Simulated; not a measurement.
Band structure of CuInSe₂ (I-42d, 8 atoms in the cell).

```
CELL_PARAMETERS angstrom
     -2.93711     2.93711     5.90470
      2.93711    -2.93711     5.90470
      2.93711     2.93711    -5.90470
ATOMIC_POSITIONS crystal
  In 0.50000 0.50000 0.00000
  In 0.25000 0.75000 0.50000
  Cu 0.00000 0.00000 0.00000
  Cu 0.75000 0.25000 0.50000
  Se 0.87500 0.89500 0.52000
  Se 0.10500 0.62500 0.98000
  Se 0.37500 0.35500 0.48000
  Se 0.64500 0.12500 0.02000
```

Method of the run: PBE, PAW files (plane waves).

Settings: kpoints.mp_grid.grid = 4 4 4; kpoints.mp_grid.shift = 0.5 0.5 0.5; hamiltonian.xc = pbe; hamiltonian.pseudopotentials = {kind: paw} (the program's default PAW files); scf.occupations.method = fermi_dirac; scf.occupations.width = 0.0015 Ry; kpoints.band_path.npoints = 6.

The starting cell has typed, rounded lattice constants, without a prior relaxation at this level. Its lattice was rescaled by a random factor within 2.5 % of one.

Predict the gap along the standard path and the places of the band edges.

The gap along the path is 0.04 eV, direct at Γ to within 0.01 eV.

Levels in eV from the top of the valence band on the path, bands 61 to 68:
```csv
point,61,62,63,64,65,66,67,68
Γ,-1.28,-0.26,0.00,0.00,0.04,2.04,2.16,3.93
X,-0.68,-0.68,-0.38,-0.38,1.01,1.01,3.15,3.15
Y,-0.70,-0.70,-0.53,-0.53,1.25,1.25,3.55,3.55
S,-1.14,-0.88,-0.61,-0.48,1.91,2.15,2.46,3.37
Z,-0.94,-0.94,-0.70,-0.70,1.78,1.78,2.01,2.01
S1,-1.14,-0.88,-0.61,-0.48,1.91,2.15,2.46,3.37
N,-1.06,-0.97,-0.86,-0.42,1.94,2.35,3.14,3.78
P,-0.66,-0.66,-0.54,-0.54,1.34,1.34,2.90,2.90
Y1,-0.70,-0.70,-0.53,-0.53,1.25,1.25,3.55,3.55
```

Keys are those of the program.
